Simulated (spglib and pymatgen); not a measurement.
Total pair distribution g(r) of the ideal crystal, all pairs weighted alike, broadened by a Gaussian of σ = 0.08 Å:

```
r (Å) | g(r)
      0.7 |  0.00
      0.8 | # 0.14
      0.9 | ########## 1.90
      1.0 | ############################## 5.73
      1.1 | ################### 3.69
      1.2 | ### 0.51
      1.3 |  0.01
      1.4 |  0.01
      1.5 | # 0.26
      1.6 | ########## 1.99
      1.7 | ################# 3.22
      1.8 | ###### 1.10
      1.9 |  0.08
      2.0 |  0.00
      2.1 |  0.00
      2.2 |  0.00
      2.3 |  0.02
      2.4 | # 0.27
      2.5 | #### 0.73
      2.6 | ## 0.42
      2.7 |  0.09
      2.8 | ### 0.59
      2.9 | ########### 2.04
      3.0 | ######## 1.49
      3.1 | # 0.23
      3.2 |  0.01
      3.3 |  0.00
      3.4 | # 0.10
      3.5 | ### 0.64
      3.6 | ####### 1.41
      3.7 | ############# 2.54
      3.8 | ################### 3.69
      3.9 | ############ 2.21
      4.0 | #### 0.81
      4.1 | ## 0.46
      4.2 | ### 0.65
      4.3 | ####### 1.36
      4.4 | ##### 1.01
      4.5 | ##### 0.97
      4.6 | ######## 1.46
      4.7 | ###### 1.22
      4.8 | ## 0.44
      4.9 |  0.06
      5.0 |  0.09
      5.1 | # 0.22
      5.2 | #### 0.68
      5.3 | ####### 1.38
      5.4 | ######## 1.53
      5.5 | ###### 1.10
      5.6 | #### 0.68
      5.7 | ### 0.49
      5.8 | ###### 1.19
      5.9 | ########### 2.15
      6.0 | ##### 0.95
```

Q: Pick the candidate that matches the pair distribution.
(A) ReH4NO4, I4₁/a, origin choice 1 (No. 88), a = b = 6.2496 Å, c = 12.2570 Å, α = β = γ = 90.00°
(B) ReH8(Br3N)2, Fm-3m (No. 225), a = b = c = 10.4540 Å, α = β = γ = 90.00°
(C) CuH6BrN2, C2/c (No. 15), a = 6.6758 Å, b = 12.8717 Å, c = 5.8057 Å, α = γ = 90.00°, β = 114.63°
(D) ReH8(NCl3)2, Fm-3m (No. 225), a = b = c = 10.0167 Å, α = β = γ = 90.00°

A: B, ReH8(Br3N)2, Fm-3m (No. 225), a = b = c = 10.4540 Å, α = β = γ = 90.00°

Other candidates: ReH4NO4, DFT-relaxed, Materials Project mp-24128; ReH8(NCl3)2, DFT-relaxed, Materials Project mp-632724; CuH6BrN2, DFT-relaxed, Materials Project mp-866097.

Structure: Materials Project mp-505791, relaxed with DFT. (spglib and pymatgen; tolerance 0.01 Å.)
